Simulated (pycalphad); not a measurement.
All values are pycalphad results on the COST 507 light-alloy database (1999) (1 atm), not direct measurements. The database dates from 1999; later assessments differ in places, in temperatures and in the compounds included. Diffusion is slow at the low end, where real alloys seldom reach equilibrium.

## Ti-1.051Al (wt.%): equilibrium cooling sequence

| T (K) | phases above | phases below |
|---|---|---|
| 1947.5 | LIQUID | BCC_A2 + LIQUID |
| 1946.5 | BCC_A2 + LIQUID | BCC_A2 |
| 1183.6 | BCC_A2 | BCC_A2 + HCP_A3 |
| 1173.8 | BCC_A2 + HCP_A3 | HCP_A3 |

Changes were sought between steps of 40 K, so a narrower field can be missed.

BCC_A2 is bcc; HCP_A3 is hcp.
